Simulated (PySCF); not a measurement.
HCl₅Si₂, triplet, at the geometry of the source list (a higher spin typed on purpose: for a closed-shell molecule this is an excited state); PBE0/STO-3G in PySCF.

PySCF was given this input:
```python
from pyscf import gto, scf, dft

mol = gto.M(
    atom='''
Cl    1.65900000   -1.91840000    0.81420000
Si    1.17790000   -0.19910000   -0.10660000
Cl    2.19790000    1.30160000    0.75540000
Si   -1.12390000    0.18820000    0.00540000
Cl   -1.83700000    0.34190000    1.89130000
Cl   -1.58630000    1.90450000   -0.96440000
Cl   -2.12550000   -1.31730000   -0.90570000
H     1.63790000   -0.30130000   -1.48950000
''',
    basis='sto-3g',
    spin=2,
    verbose=4,
)

mf = dft.UKS(mol)
mf.xc = 'pbe0'
mf.kernel()
```

Output, abridged:

```
PySCF version 2.14.0

[INPUT] verbose = 4
[INPUT] num. atoms = 8
[INPUT] num. electrons = 114
[INPUT] charge = 0
[INPUT] spin (= nelec alpha-beta = 2S) = 2
[INPUT] symmetry False subgroup None
[INPUT] Mole.unit = angstrom
[INPUT] Symbol           X                Y                Z      unit          X                Y                Z       unit  Magmom
[INPUT]  1 Cl     1.659000000000  -1.918400000000   0.814200000000 AA    3.135055640653  -3.625250597366   1.538615010621 Bohr   0.0
[INPUT]  2 Si     1.177900000000  -0.199100000000  -0.106600000000 AA    2.225908402125  -0.376244471401  -0.201444804879 Bohr   0.0
[INPUT]  3 Cl     2.197900000000   1.301600000000   0.755400000000 AA    4.153429049182   2.459667523734   1.427499114496 Bohr   0.0
[INPUT]  4 Si    -1.123900000000   0.188200000000   0.005400000000 AA   -2.123863191399   0.355646456643   0.010204521073 Bohr   0.0
[INPUT]  5 Cl    -1.837000000000   0.341900000000   1.891300000000 AA   -3.471426890826   0.646097361989   3.574039019390 Bohr   0.0
[INPUT]  6 Cl    -1.586300000000   1.904500000000  -0.964400000000 AA   -2.997672551398   3.598983404234  -1.822451874531 Bohr   0.0
[INPUT]  7 Cl    -2.125500000000  -1.317300000000  -0.905700000000 AA   -4.016612877763  -2.489336223890  -1.711524951019 Bohr   0.0
[INPUT]  8 H      1.637900000000  -0.301300000000  -1.489500000000 AA    3.095182419425  -0.569374481331  -2.814747062540 Bohr   0.0

nuclear repulsion = 940.564903250429
number of shells = 36
number of NR pGTOs = 192
number of NR cGTOs = 64
basis = sto-3g
ecp = {}

******** <class 'pyscf.dft.uks.UKS'> ********
method = UKS
initial guess = minao
damping factor = 0
level_shift factor = 0
DIIS = <class 'pyscf.scf.diis.CDIIS'>
diis_start_cycle = 1
diis_space = 8
diis_damp = 0
SCF conv_tol = 1e-09
SCF conv_tol_grad = None
SCF max_cycles = 50
direct_scf = True
direct_scf_tol = 1e-13
number electrons alpha = 58  beta = 56
XC library pyscf.dft.libxc version 7.1.2
    S. Lehtola, C. Steigemann, M. J. T. Oliveira, and M. A. L. Marques,  SoftwareX 7, 1–5 (2018)
XC functionals = pbe0
    C. Adamo and V. Barone,  J. Chem. Phys. 110, 6158 (1999)
    M. Ernzerhof and G. E. Scuseria,  J. Chem. Phys. 110, 5029 (1999)
radial grids:
    Treutler-Ahlrichs [JCP 102, 346 (1995); DOI:10.1063/1.469408] (M4) radial grids

becke partition: Becke, JCP 88, 2547 (1988); DOI:10.1063/1.454033
pruning grids: <function nwchem_prune>
grids dens level: 3
symmetrized grids: False
atomic radii adjust function: <function treutler_atomic_radii_adjust>
small_rho_cutoff = 0
Set gradient conv threshold to 3.16228e-05
tot grids = 142568
init E= -2847.32640841356

cycle= 1 E= -2847.7457176763  delta_E= -0.419  |g|= 0.415  |ddm|= 3.38

cycle= 2 E= -2847.65791488091  delta_E= 0.0878  |g|= 0.57  |ddm|= 2.53

cycle= 3 E= -2847.94316612162  delta_E= -0.285  |g|= 0.0253  |ddm|= 1.32

cycle= 4 E= -2847.94392296468  delta_E= -0.000757  |g|= 0.00535  |ddm|= 0.109

cycle= 5 E= -2847.94397640112  delta_E= -5.34e-05  |g|= 0.00191  |ddm|= 0.0375

cycle= 6 E= -2847.94398513497  delta_E= -8.73e-06  |g|= 0.000857  |ddm|= 0.0158

cycle= 7 E= -2847.94398684804  delta_E= -1.71e-06  |g|= 0.000274  |ddm|= 0.00663

cycle= 8 E= -2847.94398710799  delta_E= -2.6e-07  |g|= 0.000161  |ddm|= 0.00256

cycle= 9 E= -2847.94398716288  delta_E= -5.49e-08  |g|= 2.78e-05  |ddm|= 0.0014

cycle= 10 E= -2847.94398716568  delta_E= -2.8e-09  |g|= 1.79e-05  |ddm|= 0.000309

cycle= 11 E= -2847.94398716638  delta_E= -7.03e-10  |g|= 4.2e-06  |ddm|= 0.000151

Extra cycle  E= -2847.94398716646  delta_E= -7.32e-11  |g|= 2.57e-06  |ddm|= 5.54e-05
converged SCF energy = -2847.94398716646  <S^2> = 2.0013895  2S+1 = 3.0009262
```
